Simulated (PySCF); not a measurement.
Gas-phase reaction: 2 GaOH = Ga₂O + H₂ + O

Computed with PySCF (xtb for GFN2) and rigid-rotor harmonic-oscillator thermochemistry at 1 bar. † marks an energy on the PBE0/def2-TZVP geometry and frequencies; other levels use their own. CCSD(T) freezes the core. Open shells (unrestricted): O (multiplicity 3, electronic degeneracy 9); the rest are closed-shell singlets. GFN2 has no spin-polarisation term. Spin-orbit splitting is ignored; it lowers the true energy and changes the entropy of O. Ga: all electrons, no relativistic terms. GaOH: computed as isolated molecules; such fragments, hydroxides, amides, oligomers or adducts are transient or little studied in the gas. CCSD(T) isn't extrapolated to the basis-set limit; its ΔH°(298 K) is 388.8 kJ in def2-SVP and 432.9 kJ in def2-TZVPP. The harmonic model lacks anharmonicity and excited electronic states, which grow with temperature; levels with a mode under 35 cm⁻¹ are left out. Soft modes under 120 cm⁻¹ make the harmonic entropy rough for Ga₂O. Warning, point group unlike the PBE0 one: GaOH (GFN2-xTB).

ΔH° and ΔS° at 298 K: CCSD(T)/def2-TZVPP† 433 kJ, 84 J/K; GFN2-xTB 906 kJ, 108 J/K; PBE0/def2-TZVP 448 kJ, 84 J/K; LDA/def2-TZVP† 577 kJ, 84 J/K.

Question: With the heat capacities included, give log10 K (1 bar) at 800, 1000, 1200, 1600, 1800 K from CCSD(T)/def2-TZVPP†, GFN2-xTB, PBE0/def2-TZVP, LDA/def2-TZVP†.

Answer: 
```
T (K)  CCSD(T)/def2-TZVPP†  GFN2-xTB  PBE0/def2-TZVP  LDA/def2-TZVP†
-----  -------------------  --------  --------------  --------------
800                  -23.6     -53.2           -24.5           -32.9
1000                 -17.8     -41.3           -18.6           -25.3
1200                 -13.9     -33.4           -14.6           -20.2
1600                  -9.1     -23.4            -9.6           -13.8
1800                  -7.4     -20.1            -7.9           -11.6
```
